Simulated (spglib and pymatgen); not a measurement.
An unreduced description of a crystal follows.

```
Cs2LiYI6
1.0
    5.43252     8.19589     6.84425
    1.61695    -5.93541     5.82414
    0.16286    -1.98885    -8.23300
Cs I Li Y
2 6 1 1
Direct
  0.55172   0.57894   0.57881
  0.05172   0.57894   0.57881
  0.05034   0.07894   0.57881
  0.05034   0.57618   0.07605
  0.55310   0.58170   0.08157
  0.05034   0.07894   0.07605
  0.55310   0.07894   0.57881
  0.55310   0.07894   0.08157
  0.80172   0.07894   0.57881
  0.30172   0.07894   0.57881
```

Q: What is the symmetry of this crystal? Give space group, standard cell and sites.

A: Cubic, point group m-3m, Pearson symbol cF40; the primitive cell holds 10 atoms. Sites, in one of the equivalent choices of origin:

Space group Fm-3m (No. 225); a = 11.980 Å, b = 11.980 Å, c = 11.980 Å, α = 90.00°, β = 90.00°, γ = 90.00°

| atom | site | symmetry | x | y | z |
|---|---|---|---|---|---|
| Cs | 8c | -43m | 0.2500 | 0.2500 | 0.2500 |
| Li | 4b | m-3m | 0.5000 | 0.5000 | 0.5000 |
| Y | 4a | m-3m | 0.0000 | 0.0000 | 0.0000 |
| I | 24e | 4m.m | 0.0000 | 0.0000 | 0.2514 |

The structure is the DFT-relaxed one (GGA, GGA+U or r2SCAN) of Materials Project entry mp-1112663. (spglib and pymatgen; tolerance 0.01 Å.)
